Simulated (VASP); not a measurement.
# A VASP study of Te3Pb (PW91): structure first, properties next, part 4 of 6

Wanted: the relaxed cell of Te3Pb and its properties. The cell is invented: it takes the structure of a Materials Project entry for SnTe3 (space group 225 there), with some of its atoms replaced by other elements, volume scaled by an estimate. It may not be a known or stable phase. The atoms of the start are displaced at random from the sites of a Fm-3m cell.

VASP 6.6.1, plane waves and PAW; the level of theory is named at each step.

Still holding for the runs below: The k-mesh is coarse for a metal.

So far. Step 5 (Density, ELF and potential (PW91)): The pressure is 0.01 GPa and the largest force 0.020 eV/Å. Step 6 (Bands along the symmetry lines (PW91)): There is no gap at this level.

**7. Density of states (PW91)**

Level of this step: PW91; plane waves and PAW (Pb_d, Te); invented cell (VASP).

A density of states needs more k-points than a total energy; ISMEAR = -5 takes tetrahedra, and LORBIT projects the states on the PAW spheres. The mesh is finer than in the run before.

File INCAR:

```
SYSTEM = Te3Pb
PREC = Accurate
ENCUT = 400
EDIFF = 1E-06
NELM = 100
ISMEAR = -5
SIGMA = 0.05
LREAL = .FALSE.
ALGO = Normal
GGA = 91
NBANDS = 30
LORBIT = 11
LWAVE = .FALSE.
LCHARG = .FALSE.
KPAR = 2
NEDOS = 2001
```

File POSCAR:

```
Te3Pb
1.0
    4.2698396200      0.0000000000      0.0000000000
    1.9354507900      4.4254604600      0.0000000000
    1.8699574000      1.7655367900      7.8884200900
Pb Te
1 3
Direct
    0.5000000000      0.0000000000      0.0000000000
    0.8875141390      0.4754265120      0.7706869780
    0.1124858610      0.5245734880      0.2293130220
    0.5000000000      0.5000000000      0.5000000000
```

File KPOINTS:

```
Automatic mesh
0
Gamma
7 7 4
0 0 0
```

The projector-augmented-wave data sets are Pb_d and Te (PBE family, release 64).

Launch:

```sh
$ mpirun -np 2 vasp_std
```

What it wrote:

```text
[... set-up lines as in an earlier step ...]
 entering main loop
       N       E                     dE             d eps       ncg     rms          rms(c)
DAV:   1     0.224155661937E+03    0.22416E+03   -0.10827E+04  5964   0.769E+02
DAV:   2     0.612579721852E+01   -0.21803E+03   -0.20285E+03  6548   0.218E+02
DAV:   3    -0.129768071953E+02   -0.19103E+02   -0.18740E+02  7656   0.723E+01
DAV:   4    -0.136318509857E+02   -0.65504E+00   -0.65499E+00  7710   0.158E+01
DAV:   5    -0.136537449708E+02   -0.21894E-01   -0.21931E-01  8290   0.252E+00    0.887E+00
DAV:   6    -0.135160358169E+02    0.13771E+00   -0.12816E-01  8330   0.313E+00    0.569E+00
DAV:   7    -0.135103631251E+02    0.56727E-02   -0.12485E-01  7760   0.202E+00    0.734E-01
DAV:   8    -0.135053324618E+02    0.50307E-02   -0.17553E-02  7412   0.105E+00    0.338E-01
DAV:   9    -0.135053719029E+02   -0.39441E-04   -0.20909E-03  7024   0.198E-01    0.107E-01
DAV:  10    -0.135053321075E+02    0.39795E-04   -0.13660E-04  7608   0.616E-02    0.549E-02
DAV:  11    -0.135053197752E+02    0.12332E-04   -0.23479E-05  7036   0.303E-02    0.213E-02
DAV:  12    -0.135053343351E+02   -0.14560E-04   -0.38048E-06  6994   0.118E-02    0.998E-03
DAV:  13    -0.135053386534E+02   -0.43183E-05   -0.73144E-07  5286   0.364E-03    0.327E-03
DAV:  14    -0.135053383354E+02    0.31797E-06   -0.23573E-07  4464   0.258E-03
   1 F= -.13505338E+02 E0= -.13505338E+02  d E =0.000000E+00
 -----------------------------------------------------------------------------
|                                                                             |
|           W    W    AA    RRRRR   N    N  II  N    N   GGGG   !!!           |
|           W    W   A  A   R    R  NN   N  II  NN   N  G    G  !!!           |
|           W    W  A    A  R    R  N N  N  II  N N  N  G       !!!           |
|           W WW W  AAAAAA  RRRRR   N  N N  II  N  N N  G  GGG   !            |
|           WW  WW  A    A  R   R   N   NN  II  N   NN  G    G                |
|           W    W  A    A  R    R  N    N  II  N    N   GGGG   !!!           |
|                                                                             |
|     Tetrahedron method does not include variations of the Fermi             |
|     occupations, so forces and stress will be inaccurate. We suggest        |
|     using a different smearing scheme ISMEAR = 1 or 2 for metals in         |
|     relaxations.                                                            |
|                                                                             |
 -----------------------------------------------------------------------------
```

Run time: 86 s. Hardware: 2 MPI ranks of AMD EPYC 9R14 (Zen 4), shared host; peak memory 0.69 GiB; 2.8 min of CPU time.

OUTCAR, selected parts (step 7):

```text
   k-points           NKPTS =     99   k-points in BZ     NKDIM =     99   number of bands    NBANDS=     30

   NELECT =      32.0000    total number of electrons

 E-fermi :   4.9628

 k-point     1 :       0.0000    0.0000    0.0000
  band No.  band energies     occupation
    ...
     12       2.2962      2.00000
     13       3.4110      2.00000
     14       3.5805      2.00000
     15       4.0623      2.00000
     16       4.1080      2.00000
     17       5.2996      0.00000
     18       5.6986      0.00000
     19       6.9037      0.00000
     20       7.6317      0.00000
     21       7.8782      0.00000
    ...

  Total        0.2058386      0.1790322     -0.2282514      0.0850901      0.0278821      0.4786651
  in kB        2.2124692      1.9243390     -2.4533752      0.9145964      0.2996924      5.1449631
  external PRESSURE =       0.5611443 kB  Pullay stress =       0.0000000 kB

 POSITION                                       TOTAL-FORCE (eV/Angst)
 -----------------------------------------------------------------------------------
      2.13492      0.00000      0.00000        -0.000000     -0.000000      0.000000
      6.15086      3.46466      6.07950         0.031666     -0.013216     -0.019702
      1.92439      2.72634      1.80892        -0.031666      0.013216      0.019702
      4.03762      3.09550      3.94421        -0.000000      0.000000      0.000000
 -----------------------------------------------------------------------------------
    total drift:                               -0.000000     -0.000000     -0.000000

  FREE ENERGIE OF THE ION-ELECTRON SYSTEM (eV)
  ---------------------------------------------------
  free  energy   TOTEN  =       -13.5053383354 eV

  energy  without entropy=      -13.5053383354  energy(sigma->0) =      -13.50533834

[... 6 parts as in an earlier step ...]

[... 10 further parts left out ...]
```

With tetrahedra the forces and stress of a metal are not exact derivatives of the energy.

Numbers from this step:

| Item | Value |
| --- | --- |
| SCF cycles | 14 |
| irreducible k-points | 99 |
| free energy (TOTEN) | -13.51 eV |
| Fermi energy | 4.963 eV |
| pressure | 0.05611 GPa |
| DOS at the Fermi level | 0.6237 states/eV/cell |

The density of states has structure finer than the step of the table below, so its rows give means over 1 eV, whole bins alone (the curve runs from -12.0 to 5.16 eV). Peaks (eV: height): total -10.9: 4.18, -2.5: 4.14, -1.4: 5.44, 2.5: 4.15; Te p -3.4: 1.49, -2.5: 1.47, -1.9: 1.51, -1.4: 2.30; Pb p -2.5: 0.260, 0.9: 0.401, 2.5: 0.898; Te s -11.5: 2.20, -10.9: 2.75, -10.7: 1.99, -10.0: 1.06; Te d -1.4: 0.0462, 1.0: 0.0666, 3.0: 0.141, 5.1: 0.258.

States under -12.0 eV and over 5.2 eV are left out. Table of density of states by energy, zero at the Fermi level; means over each step; values in states/eV/cell:

```
energy (eV)   total     Te p     Pb p    Te s     Te d     Pb s
        -11    2.36   0.0287  0.00917    1.50  0.00272   0.0512
        -10    1.40   0.0255  0.00473   0.892  0.00123   0.0679
         -9   0.402   0.0114   6.2e-4  0.0922   6.4e-4    0.173
         -8    1.63   0.0596  0.00137   0.205  0.00291    0.873
         -7  0.0745  0.00211   6.0e-5  0.0222   1.8e-5   0.0326
         -6       0        0        0       0        0        0
         -5    1.11    0.420   0.0348  0.0126  0.00308   0.0104
         -4    2.51    0.967   0.0763  0.0389  0.00908   0.0319
         -3    3.27     1.16    0.197  0.0514   0.0163   0.0266
         -2    3.26     1.26    0.146  0.0601   0.0261   0.0479
         -1    3.28     1.40   0.0839  0.0682   0.0244   0.0749
          0    1.20    0.466   0.0817  0.0361   0.0173   0.0252
          1    2.94     1.09    0.279   0.104   0.0532   0.0268
          2    1.98    0.521    0.349  0.0348   0.0546  0.00417
          3    3.23    0.755    0.709  0.0283    0.112  0.00371
          4    1.54    0.328    0.267  0.0229   0.0811  0.00442
```

The finer mesh and the other smearing move the Fermi level by +0.15 eV from the 5×5×3 run, one measure of the sampling error in the zero of the bands above. Of the states within 0.3 eV of the Fermi level, the largest shares in the PAW spheres are Te p 38 % and Pb p 7 %. The rest lies in smaller channels or between the spheres.

**8. Bands along the symmetry lines (r2SCAN)**

This step: r2SCAN; plane waves and PAW (Pb_d, Te); invented cell (VASP 6.6.1).

Levels along the symmetry lines show where the bands peak and cross; KPOINTS_OPT computes them in the converged potential. r2SCAN adds the kinetic-energy density, costs more than a GGA and is run with LASPH.

File INCAR:

```
SYSTEM = Te3Pb
PREC = Accurate
ENCUT = 400
EDIFF = 1E-06
NELM = 100
ISMEAR = 0
SIGMA = 0.05
LREAL = .FALSE.
ALGO = Normal
METAGGA = R2SCAN
LASPH = .TRUE.
NBANDS = 30
LORBIT = 11
LWAVE = .FALSE.
LCHARG = .FALSE.
KPAR = 2
```

POSCAR is that of step 7.

File KPOINTS:

```
Automatic mesh
0
Gamma
5 5 3
0 0 0
```

File KPOINTS_OPT:

```
Line mode
16
Line-mode
Reciprocal
  0.00000000   0.00000000   0.50000000 X
  0.00000000   0.00000000   0.00000000 GAMMA

  0.00000000   0.00000000   0.00000000 GAMMA
  0.50000000   0.00000000   0.00000000 Y

  0.50000000   0.00000000   0.50000000 L
  0.00000000   0.00000000   0.00000000 GAMMA

  0.00000000   0.00000000   0.00000000 GAMMA
  0.00000000   0.50000000   0.00000000 Z

  0.00000000   0.50000000   0.50000000 N
  0.00000000   0.00000000   0.00000000 GAMMA

  0.00000000   0.00000000   0.00000000 GAMMA
  0.50000000   0.50000000   0.00000000 M

  0.50000000   0.50000000   0.50000000 R
  0.00000000   0.00000000   0.00000000 GAMMA
```

Launch:

```sh
$ mpirun -np 2 vasp_std
```

What it wrote:

```text
[banner, memory and clock lines left out]
running    2 mpi-ranks, on    1 nodes
 distrk:  each k-point on    1 cores,    2 groups
 distr:  one band on    1 cores,    1 groups

 POSCAR found type information on POSCAR PbTe
 POSCAR found :  2 types and       4 ions
 [... a notice as in an earlier step ...]

 LDA part: xc-table for (None), standard interpolation
 POSCAR, INCAR and KPOINTS ok, starting setup
 FFT: planning ... GRIDC
 FFT: planning ... GRID_SOFT
 FFT: planning ... GRID
 WAVECAR not read
 entering main loop
       N       E                     dE             d eps       ncg     rms          rms(c)
DAV:   1     0.101933173486E+03    0.10193E+03   -0.11144E+04  2288   0.793E+02
DAV:   2    -0.119629131573E+03   -0.22156E+03   -0.20654E+03  2496   0.221E+02
DAV:   3    -0.138881393388E+03   -0.19252E+02   -0.18796E+02  2932   0.732E+01
DAV:   4    -0.139500424309E+03   -0.61903E+00   -0.61806E+00  2828   0.157E+01
DAV:   5    -0.139525061201E+03   -0.24637E-01   -0.24636E-01  3280   0.287E+00    0.793E+00
DAV:   6    -0.133086994062E+03    0.64381E+01   -0.17175E+00  2746   0.129E+01    0.607E+00
DAV:   7    -0.133074959152E+03    0.12035E-01   -0.18372E-01  2648   0.307E+00    0.116E+00
DAV:   8    -0.133079067673E+03   -0.41085E-02   -0.20798E-02  2868   0.725E-01    0.524E-01
DAV:   9    -0.133078184538E+03    0.88313E-03   -0.25002E-03  2634   0.326E-01    0.224E-01
DAV:  10    -0.133078410516E+03   -0.22598E-03   -0.67819E-04  2832   0.158E-01    0.637E-02
DAV:  11    -0.133078471877E+03   -0.61362E-04   -0.58700E-05  2828   0.409E-02    0.331E-02
DAV:  12    -0.133078481601E+03   -0.97236E-05   -0.14640E-05  2692   0.260E-02    0.102E-02
DAV:  13    -0.133078482141E+03   -0.54018E-06   -0.10703E-06  1988   0.747E-03
   1 F= -.13307848E+03 E0= -.13307771E+03  d E =-.154784E-02
 Start KPOINTS_OPT (optional k-point list driver)
k-point batch [1-38\112]
       N       E                     dE             ncg
DAV:   1     0.410925448065E+04   -0.81675E+04     2280
DAV:   2    -0.459813323276E+04   -0.87074E+04     2492
DAV:   3    -0.539568502867E+04   -0.79755E+03     2942
DAV:   4    -0.542260632278E+04   -0.26921E+02     2762
DAV:   5    -0.542371351915E+04   -0.11072E+01     3122
DAV:   6    -0.542374517535E+04   -0.31656E-01     2940
DAV:   7    -0.542374558707E+04   -0.41172E-03     3246
DAV:   8    -0.542374559226E+04   -0.51963E-05     2142
DAV:   9    -0.542374559264E+04   -0.37555E-06     1692
[...]
k-point batch [77-112\112]
       N       E                     dE             ncg
DAV:   1     0.391926170100E+04   -0.92743E+04     2168
DAV:   2    -0.416818166736E+04   -0.80874E+04     2368
DAV:   3    -0.489953873843E+04   -0.73136E+03     2760
DAV:   4    -0.492345434866E+04   -0.23916E+02     2596
DAV:   5    -0.492454247904E+04   -0.10881E+01     3102
DAV:   6    -0.492456018707E+04   -0.17708E-01     2698
DAV:   7    -0.492456050724E+04   -0.32017E-03     3174
DAV:   8    -0.492456051069E+04   -0.34457E-05     1876
DAV:   9    -0.492456051101E+04   -0.32327E-06     1596
```

Wall time 7.3 min (2 MPI ranks); peak memory 0.56 GiB; 14 min of CPU time.

OUTCAR, selected parts (step 8):

```text
   NELECT =      32.0000    total number of electrons

 E-fermi :   4.7344

 k-point     1 :       0.0000    0.0000    0.0000
  band No.  band energies     occupation
    ...
     12       2.0211      2.00000
     13       3.2117      2.00000
     14       3.3716      2.00000
     15       3.9465      2.00000
     16       3.9630      2.00000
     17       5.3973      0.00000
     18       5.6684      0.00000
     19       6.9737      0.00000
     20       7.7470      0.00000
     21       8.0263      0.00000
    ...

  Total       -0.6843875     -0.5152123     -0.6730785      0.0514758     -0.0117824      0.1569048
  in kB       -7.3561847     -5.5377936     -7.2346283      0.5532909     -0.1266443      1.6865013
  external PRESSURE =      -6.7095355 kB  Pullay stress =       0.0000000 kB

 POSITION                                       TOTAL-FORCE (eV/Angst)
 -----------------------------------------------------------------------------------
      2.13492      0.00000      0.00000         0.000000      0.000000      0.000000
      6.15086      3.46466      6.07950         0.016511     -0.027199     -0.022086
      1.92439      2.72634      1.80892        -0.016511      0.027199      0.022086
      4.03762      3.09550      3.94421         0.000000     -0.000000      0.000000
 -----------------------------------------------------------------------------------
    total drift:                               -0.000000     -0.000000     -0.000000

  FREE ENERGIE OF THE ION-ELECTRON SYSTEM (eV)
  ---------------------------------------------------
  free  energy   TOTEN  =      -133.0784821413 eV

  energy  without entropy=     -133.0769343036  energy(sigma->0) =     -133.07770822

[... 8 parts as in an earlier step ...]

[... 9 further parts left out ...]
```

Numbers from this step:

```yaml
scf_cycles: 13
irreducible_k_points: 38
free_energy_toten: -133.0785 eV
energy_at_zero_smearing: -133.0777 eV
fermi_energy: 4.734 eV
pressure: -0.6710 GPa
```

The electronic bands at the labelled points (eV, zero at the Fermi level; # counts the bands kept):

```
          point     #5     #6     #7     #8     #9   #10   #11   #12
              X  -2.06  -1.43  -1.11  -0.11   1.18  1.33  1.34  2.49
0.47 of the way  -1.78  -1.36  -1.02  -0.38   0.87  1.06  1.91  2.74
              Γ  -1.52  -1.36  -0.79  -0.77   0.66  0.93  2.24  3.01
0.53 of the way  -2.35  -1.72  -1.40  -0.66   1.19  1.35  2.46  2.74
              Y  -1.75  -1.49  -1.27  -1.13  -0.05  1.03  3.00  3.60
      jump to L  -2.76  -2.40  -1.44  -1.15   1.53  1.82  2.74  2.91
0.53 of the way  -1.99  -1.76  -0.93  -0.81   0.66  1.50  2.24  2.58
              Γ  -1.52  -1.36  -0.79  -0.77   0.66  0.93  2.24  3.01
0.53 of the way  -2.90  -1.84  -1.77   0.22   1.19  1.47  2.95  3.19
              Z  -3.01  -2.78  -2.15   0.48   1.40  1.72  3.08  3.23
      jump to N  -1.28  -1.17  -0.99  -0.76  -0.14  0.09  3.97  4.08
0.47 of the way  -2.00  -1.35  -0.79  -0.36   0.41  0.71  2.94  3.77
              Γ  -1.52  -1.36  -0.79  -0.77   0.66  0.93  2.24  3.01
0.47 of the way  -2.04  -1.75  -1.15  -0.84   0.48  1.57  2.17  2.77
              M  -3.08  -2.11  -1.68  -1.29   1.47  1.64  2.43  2.59
      jump to R  -1.87  -1.69  -1.59  -1.30  -0.32  1.17  3.15  3.37
0.47 of the way  -2.46  -1.84  -1.20  -0.77   0.83  1.26  2.47  2.88
              Γ  -1.52  -1.36  -0.79  -0.77   0.66  0.93  2.24  3.01
```

Of the projections kept (Pb, Te), the largest for each band there; the rest of the weight can lie on other orbitals:

```
point       #5       #6       #7       #8       #9      #10      #11      #12
    X  Te 0.92  Te 0.91  Te 0.89  Te 0.98  Te 0.97  Te 0.93  Pb 0.60  Pb 0.78
    Γ  Te 0.96  Te 0.98  Te 0.81  Te 0.82  Te 0.69  Te 0.68  Te 0.64  Pb 0.57
    Y  Te 0.95  Te 0.96  Te 0.93  Te 0.86  Te 0.70  Te 0.60  Te 0.66  Te 0.58
    L  Te 0.75  Te 0.81  Te 0.96  Te 0.96  Te 0.90  Pb 0.53  Pb 0.63  Te 0.99
    Γ  Te 0.96  Te 0.98  Te 0.81  Te 0.82  Te 0.69  Te 0.68  Te 0.64  Pb 0.57
    Z  Te 0.97  Te 0.83  Te 0.84  Te 0.86  Te 0.98  Te 0.97  Pb 0.56  Pb 0.66
```

There is no gap at this level.

Of the bands kept, 2 cross the Fermi level on this path.

**9. Volume scan with PW91**

This step: PW91; plane waves and PAW (Pb_d, Te); invented cell (VASP 6.6.1).

An equation of state needs energies on both sides of the minimum, all on one mesh and cutoff.

Edit INCAR of step 8 so:

```diff
@@ -9,5 +9,4 @@
 ALGO = Normal
-METAGGA = R2SCAN
-LASPH = .TRUE.
-NBANDS = 30
+GGA = 91
+NBANDS = 22
 LORBIT = 11
@@ -16 +15,2 @@
 KPAR = 2
+ISIF = 2
```

File POSCAR:

```
Te3Pb
1.0
    4.1826755782      0.0000000000      0.0000000000
    1.8959407080      4.3351195913      0.0000000000
    1.8317842929      1.7294953139      7.7273867399
Pb Te
1 3
Direct
    0.5000000000      0.0000000000      0.0000000000
    0.8875141390      0.4754265120      0.7706869780
    0.1124858610      0.5245734880      0.2293130220
    0.5000000000      0.5000000000      0.5000000000
```

KPOINTS is that of step 8.

Launch:

```sh
$ mpirun -np 2 vasp_std
```

What it wrote:

```text
[... set-up lines as in an earlier step ...]
 entering main loop
       N       E                     dE             d eps       ncg     rms          rms(c)
DAV:   1     0.225112011207E+03    0.22511E+03   -0.11415E+04  1672   0.106E+03
DAV:   2     0.709879563032E+01   -0.21801E+03   -0.20685E+03  1864   0.279E+02
DAV:   3    -0.128193616745E+02   -0.19918E+02   -0.19179E+02  2138   0.910E+01
DAV:   4    -0.135339708915E+02   -0.71461E+00   -0.71116E+00  2174   0.208E+01
DAV:   5    -0.135583606745E+02   -0.24390E-01   -0.24381E-01  2320   0.327E+00    0.102E+01
DAV:   6    -0.134497109936E+02    0.10865E+00   -0.14810E-01  2306   0.403E+00    0.665E+00
DAV:   7    -0.134444697080E+02    0.52413E-02   -0.13316E-01  2080   0.282E+00    0.469E-01
DAV:   8    -0.134397939324E+02    0.46758E-02   -0.18914E-02  1912   0.138E+00    0.408E-01
DAV:   9    -0.134398999667E+02   -0.10603E-03   -0.27677E-03  2066   0.351E-01    0.981E-02
DAV:  10    -0.134399307895E+02   -0.30823E-04   -0.99707E-05  2018   0.633E-02    0.441E-02
DAV:  11    -0.134399429249E+02   -0.12135E-04   -0.26959E-05  1950   0.457E-02    0.222E-02
DAV:  12    -0.134399419453E+02    0.97958E-06   -0.30098E-06  1788   0.183E-02
   1 F= -.13439942E+02 E0= -.13439569E+02  d E =-.745646E-03
```

Run time: 31 s. Hardware: 2 MPI ranks; peak memory 0.43 GiB.

OUTCAR, selected parts (step 9):

```text
   ENCUT  =  400.0 eV  29.40 Ry    5.42 a.u.   6.82  7.72 13.25*2*pi/ulx,y,z

   NELECT =      32.0000    total number of electrons

 E-fermi :   5.5565

 k-point     1 :       0.0000    0.0000    0.0000
  band No.  band energies     occupation
    ...
     12       2.7772      2.00000
     13       4.0029      2.00000
     14       4.1904      2.00000
     15       4.6882      2.00000
     16       4.8054      2.00000
     17       6.0497      0.00000
     18       6.4372      0.00000
     19       7.6499      0.00000
     20       8.4482      0.00000
     21       8.7232      0.00000
    ...

  Total        2.8751899      1.3945978      3.0766415     -0.0356033      0.2103600      0.0703235
  in kB       32.8767745     15.9467307     35.1803026     -0.4071107      2.4053920      0.8041237
  external PRESSURE =      28.0012692 kB  Pullay stress =       0.0000000 kB

 POSITION                                       TOTAL-FORCE (eV/Angst)
 -----------------------------------------------------------------------------------
      2.09134      0.00000      0.00000         0.000000      0.000000      0.000000
      6.02530      3.39393      5.95540         0.041354      0.074521      0.123699
      1.88510      2.67068      1.77199        -0.041354     -0.074521     -0.123699
      3.95520      3.03231      3.86369         0.000000     -0.000000      0.000000
 -----------------------------------------------------------------------------------
    total drift:                               -0.000000     -0.000000     -0.000000

  FREE ENERGIE OF THE ION-ELECTRON SYSTEM (eV)
  ---------------------------------------------------
  free  energy   TOTEN  =       -13.4399419453 eV

  energy  without entropy=      -13.4391962992  energy(sigma->0) =      -13.43956912

[... 3 parts as in an earlier step ...]

[... 13 further parts left out ...]
```

The scan keeps the cell's shape and the fractional positions fixed.

This step gave:

```yaml
scf_cycles: 12
bands: 22
free_energy_toten: -13.44 eV
energy_at_zero_smearing: -13.44 eV
fermi_energy: 5.556 eV
pressure: 2.800 GPa
```

Force by atom:

```
atom  x (eV/Å)  y (eV/Å)  z (eV/Å)   size
 Pb1     0.000     0.000     0.000  0.000
 Te2     0.041     0.075     0.124  0.150
 Te3    -0.041    -0.075    -0.124  0.150
 Te4     0.000     0.000     0.000  0.000
```

The pressure here is 2.80 GPa.

[end of part 4 of 6]

[Lines on the potential files, build, host, timing and source positions are cut from VASP's logs without a mark.]

[Logs are printed without paths, hosts, clocks, repeated set-up lines and the standing remarks that a program may print on its own settings, such as how far it seeks lower states.]

[Hosts, paths, dates, database ids (printed as entryN), source tags and the programs' standing remarks are cut or masked in the printed files.]

[A measured line is paired with the nearest computed mode of its activity, which favours agreement.]

[In band tables of VASP the shares of atoms and orbitals are scaled to a sum of 1 inside the atoms' spheres.]
